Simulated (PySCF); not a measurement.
Gas-phase reaction: 2 CH2NH = HCN + CH3NH2

Method: PySCF energies (xtb for GFN2) plus ideal-gas RRHO corrections (1 bar). † marks an energy on the PBE0/def2-TZVP geometry and frequencies; other levels use their own. MP2 and CCSD(T) freeze the core. 6-31G* has spherical d functions here. All species are closed-shell singlets. B3LYP is the form with VWN-RPA correlation. CH2NH: computed as isolated molecules; such fragments, hydroxides, amides, oligomers or adducts are transient or little studied in the gas. MP2 isn't extrapolated to the basis-set limit; its ΔH°(298 K) is -86.3 kJ in def2-SVP and -85.2 kJ in def2-TZVPP. CCSD(T) isn't extrapolated to the basis-set limit; its ΔH°(298 K) is -65.6 kJ in def2-SVP and -67.5 kJ in def2-TZVPP. The harmonic model lacks anharmonicity and excited electronic states, which grow with temperature; levels with a mode under 35 cm⁻¹ are left out. Internal rotation in CH3NH2 is treated as a harmonic vibration of one conformer, which makes the entropy rough.

```tsv
level	ΔE electronic, kJ	ΔH°(298 K), kJ	ΔS°(298 K), J/K	ΔG°(2500 K), kJ
B3LYP/6-31G*	-56	-54	-13	-41
B3LYP/def2-TZVP†	-58	-56	-12	-45
BLYP/def2-TZVP†	-53	-51	-12	-41
CCSD(T)/def2-SVP†	-67	-66	-12	-55
CCSD(T)/def2-TZVPP†	-69	-68	-12	-57
GFN2-xTB	-53	-47	-14	-26
MP2/def2-TZVPP†	-87	-85	-12	-75
PBE/def2-SVP	-50	-48	-13	-36
PBE0/def2-QZVP†	-60	-58	-12	-48
PBE0/def2-TZVP	-59	-58	-12	-47
ωB97M-V/def2-TZVP†	-66	-64	-12	-53
```
ΔH° is lowest at MP2/def2-TZVPP† and highest at GFN2-xTB. No reference value is set beside these.
